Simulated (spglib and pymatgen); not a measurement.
Mo3P: one structure

A powder of Mo3P is tetragonal.

Simulated powder pattern, Ag Kα, λ = 0.560885 Å (kinematic, ideal powder, no thermal factors, no anomalous dispersion; the 18 strongest lines at most, above 1 %, up to 2θ = 30°):

```tsv
2θ (°)	I/Imax (%)
11.90	23
13.60	91
13.94	42
14.16	55
14.70	30
14.91	14
15.11	100
16.30	30
16.77	13
21.14	19
23.34	22
23.40	20
23.47	14
23.94	15
24.33	19
24.97	16
26.99	15
29.10	13
```

Question: Assign Miller indices and find the cell.

Answer: Centring I, a = 9.8048 Å, b = 9.8048 Å, c = 4.8172 Å, α = 90.00°, β = 90.00°, γ = 90.00°. Lines: 11.90° (301), 13.60° (321), 13.94° (330), 14.16° (112), 14.70° (420), 14.91° (202), 15.11° (411), 16.30° (222), 16.77° (510), 21.14° (611), 23.34° (710)+(550), 23.40° (323), 23.47° (532), 23.94° (602), 24.33° (413), 24.97° (721), 26.99° (552)+(712), 29.10° (831). The structure behind the pattern has space group I-42m (No. 121); the lines alone need not fix it.

Structure: Materials Project mp-10004, relaxed with DFT. Worked out with spglib and pymatgen to 0.01 Å.
